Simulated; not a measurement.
Input (B3LYP-D3(BJ)/def2-TZVP):

Input for the program:
```yaml
crystal:
  periodic: [false, false, false]
  atoms:
    - {symbol: Si, position_ang: [-0.04102176, -0.02970692, 0.85595167]}
    - {symbol: Cl, position_ang: [-0.03541777, 1.94369848, -0.17002864]}
    - {symbol: Cl, position_ang: [1.70985171, -0.92195320, -0.18584224]}
    - {symbol: Cl, position_ang: [-1.64065132, -0.99728075, -0.34903050]}
basis:
  gaussian:
    orbitals: def2-TZVP
hamiltonian:
  xc: b3lyp
  dispersion: d3bj
total_charge: -1
phonons: {temperatures: {t_min: 298.15, t_max: 298.15, t_step: 100}}
```

Output:

```
Functional definition: B3LYP
integrals: 0.08 GiB planned
1050 factors; their error is unknown
mean field: 0.70 GiB planned
mean field evaluation 1: about -45453.8897 eV, gradient 1.1e1 eV
mean field evaluation 2: about -45453.6736 eV, gradient 1.5e1 eV
mean field evaluation 4: about -45454.2141 eV, gradient 6.1e-1 eV
mean field evaluation 8: about -45454.3299 eV, gradient 1.1e-2 eV
mean field -45454.32988235 eV, -1670.4158131251 hartree, gradient 2.0e-5 eV, S^2 0.000000; 0 other end points of the search recorded, 0 dependent functions left out
the calculation of the forces begins
reference -45454.33012124 eV, -1670.4158219039 hartree; 33, 33 occupied and 115, 115 virtual orbitals, 1050 factors
these checks for a lower state are left out or cut short: stability, starts, cluster_reference, orbital_swaps, neighbouring_geometries, increment
integrals: 0.08 GiB planned
1050 factors; their error is unknown
mean field: 0.70 GiB planned
mean field evaluation 16: about -45454.2148 eV, gradient 1.5e-1 eV
mean field -45454.32985463 eV, -1670.4158121064 hartree, gradient 1.5e-6 eV, S^2 0.000000; 0 other end points of the search recorded, 0 dependent functions left out
the calculation of the forces begins
reference -45454.33009350 eV, -1670.4158208845 hartree; 33, 33 occupied and 115, 115 virtual orbitals, 1050 factors
these checks for a lower state are left out or cut short: stability, starts, cluster_reference, orbital_swaps, neighbouring_geometries, increment
integrals: 0.08 GiB planned
1050 factors; their error is unknown
mean field: 0.70 GiB planned
mean field -45454.32985515 eV, -1670.4158121254 hartree, gradient 1.4e-6 eV, S^2 0.000000; 0 other end points of the search recorded, 0 dependent functions left out
the calculation of the forces begins
reference -45454.33009405 eV, -1670.4158209050 hartree; 33, 33 occupied and 115, 115 virtual orbitals, 1050 factors
these checks for a lower state are left out or cut short: stability, starts, cluster_reference, orbital_swaps, neighbouring_geometries, increment
integrals: 0.08 GiB planned
1050 factors; their error is unknown
mean field: 0.70 GiB planned
mean field evaluation 32: about -45454.3298 eV, gradient 3.6e-5 eV
mean field -45454.32984393 eV, -1670.4158117130 hartree, gradient 1.4e-6 eV, S^2 0.000000; 0 other end points of the search recorded, 0 dependent functions left out
the calculation of the forces begins
reference -45454.33008280 eV, -1670.4158204913 hartree; 33, 33 occupied and 115, 115 virtual orbitals, 1050 factors
these checks for a lower state are left out or cut short: stability, starts, cluster_reference, orbital_swaps, neighbouring_geometries, increment
integrals: 0.08 GiB planned
1050 factors; their error is unknown
mean field: 0.70 GiB planned
mean field -45454.32985493 eV, -1670.4158121173 hartree, gradient 1.4e-6 eV, S^2 0.000000; 0 other end points of the search recorded, 0 dependent functions left out
the calculation of the forces begins
reference -45454.33009383 eV, -1670.4158208967 hartree; 33, 33 occupied and 115, 115 virtual orbitals, 1050 factors
these checks for a lower state are left out or cut short: stability, starts, cluster_reference, orbital_swaps, neighbouring_geometries, increment
integrals: 0.08 GiB planned
1050 factors; their error is unknown
mean field: 0.70 GiB planned
mean field -45454.32987630 eV, -1670.4158129027 hartree, gradient 1.6e-6 eV, S^2 0.000000; 0 other end points of the search recorded, 0 dependent functions left out
the calculation of the forces begins
reference -45454.33011519 eV, -1670.4158216817 hartree; 33, 33 occupied and 115, 115 virtual orbitals, 1050 factors
these checks for a lower state are left out or cut short: stability, starts, cluster_reference, orbital_swaps, neighbouring_geometries, increment
integrals: 0.08 GiB planned
1050 factors; their error is unknown
mean field: 0.70 GiB planned
mean field -45454.32988183 eV, -1670.4158131058 hartree, gradient 1.6e-6 eV, S^2 0.000000; 0 other end points of the search recorded, 0 dependent functions left out
the calculation of the forces begins
reference -45454.33012071 eV, -1670.4158218844 hartree; 33, 33 occupied and 115, 115 virtual orbitals, 1050 factors
these checks for a lower state are left out or cut short: stability, starts, cluster_reference, orbital_swaps, neighbouring_geometries, increment
integrals: 0.08 GiB planned
1050 factors; their error is unknown
mean field: 0.70 GiB planned
mean field -45454.32998164 eV, -1670.4158167740 hartree, gradient 2.6e-6 eV, S^2 0.000000; 0 other end points of the search recorded, 0 dependent functions left out
the calculation of the forces begins
reference -45454.33022058 eV, -1670.4158255547 hartree; 33, 33 occupied and 115, 115 virtual orbitals, 1050 factors
these checks for a lower state are left out or cut short: stability, starts, cluster_reference, orbital_swaps, neighbouring_geometries, increment
integrals: 0.08 GiB planned
1050 factors; their error is unknown
mean field: 0.70 GiB planned
mean field evaluation 64: about -45454.3297 eV, gradient 2.4e-6 eV
mean field -45454.32974251 eV, -1670.4158079858 hartree, gradient 2.4e-6 eV, S^2 0.000000; 0 other end points of the search recorded, 0 dependent functions left out
the calculation of the forces begins
reference -45454.32998134 eV, -1670.4158167628 hartree; 33, 33 occupied and 115, 115 virtual orbitals, 1050 factors
these checks for a lower state are left out or cut short: stability, starts, cluster_reference, orbital_swaps, neighbouring_geometries, increment
integrals: 0.08 GiB planned
1050 factors; their error is unknown
mean field: 0.70 GiB planned
mean field -45454.32987630 eV, -1670.4158129026 hartree, gradient 1.8e-6 eV, S^2 0.000000; 0 other end points of the search recorded, 0 dependent functions left out
the calculation of the forces begins
reference -45454.33011518 eV, -1670.4158216813 hartree; 33, 33 occupied and 115, 115 virtual orbitals, 1050 factors
these checks for a lower state are left out or cut short: stability, starts, cluster_reference, orbital_swaps, neighbouring_geometries, increment
integrals: 0.08 GiB planned
1050 factors; their error is unknown
mean field: 0.70 GiB planned
mean field -45454.32987341 eV, -1670.4158127963 hartree, gradient 1.8e-6 eV, S^2 0.000000; 0 other end points of the search recorded, 0 dependent functions left out
the calculation of the forces begins
reference -45454.33011229 eV, -1670.4158215752 hartree; 33, 33 occupied and 115, 115 virtual orbitals, 1050 factors
these checks for a lower state are left out or cut short: stability, starts, cluster_reference, orbital_swaps, neighbouring_geometries, increment
integrals: 0.08 GiB planned
1050 factors; their error is unknown
mean field: 0.70 GiB planned
mean field -45454.32998185 eV, -1670.4158167815 hartree, gradient 2.6e-6 eV, S^2 0.000000; 0 other end points of the search recorded, 0 dependent functions left out
the calculation of the forces begins
reference -45454.33022079 eV, -1670.4158255625 hartree; 33, 33 occupied and 115, 115 virtual orbitals, 1050 factors
these checks for a lower state are left out or cut short: stability, starts, cluster_reference, orbital_swaps, neighbouring_geometries, increment
integrals: 0.08 GiB planned
1050 factors; their error is unknown
mean field: 0.70 GiB planned
mean field -45454.32974260 eV, -1670.4158079894 hartree, gradient 2.4e-6 eV, S^2 0.000000; 0 other end points of the search recorded, 0 dependent functions left out
the calculation of the forces begins
reference -45454.32998143 eV, -1670.4158167660 hartree; 33, 33 occupied and 115, 115 virtual orbitals, 1050 factors
these checks for a lower state are left out or cut short: stability, starts, cluster_reference, orbital_swaps, neighbouring_geometries, increment
integrals: 0.08 GiB planned
1050 factors; their error is unknown
mean field: 0.70 GiB planned
mean field evaluation 96: about -45454.3299 eV, gradient 1.7e-6 eV
mean field -45454.32987655 eV, -1670.4158129117 hartree, gradient 1.7e-6 eV, S^2 0.000000; 0 other end points of the search recorded, 0 dependent functions left out
the calculation of the forces begins
reference -45454.33011544 eV, -1670.4158216909 hartree; 33, 33 occupied and 115, 115 virtual orbitals, 1050 factors
these checks for a lower state are left out or cut short: stability, starts, cluster_reference, orbital_swaps, neighbouring_geometries, increment
integrals: 0.08 GiB planned
1050 factors; their error is unknown
mean field: 0.70 GiB planned
mean field -45454.32987722 eV, -1670.4158129364 hartree, gradient 1.7e-6 eV, S^2 0.000000; 0 other end points of the search recorded, 0 dependent functions left out
the calculation of the forces begins
reference -45454.33011609 eV, -1670.4158217149 hartree; 33, 33 occupied and 115, 115 virtual orbitals, 1050 factors
Total energy: -45454.64809240 eV, -1670.4275071286 hartree
Atom 0 at    -0.041022    -0.029707     0.855952 Å, force    -0.000005    -0.000002     0.000071 eV/Å
Atom 1 at    -0.035418     1.943698    -0.170029 Å, force     0.000014    -0.000631    -0.000045 eV/Å
Atom 2 at     1.709852    -0.921953    -0.185842 Å, force    -0.000548     0.000301    -0.000040 eV/Å
Atom 3 at    -1.640651    -0.997281    -0.349031 Å, force     0.000539     0.000331     0.000014 eV/Å
Dipole moment:    -0.001880    -0.001354     0.039096 e Å
Vibrations: 141.06 141.07 195.38 364.40 364.43 419.93 cm⁻¹, zero-point energy 0.100816 eV
```

It need not be the lowest isomer of its formula. Whether it binds its extra electron was not tested at this geometry.
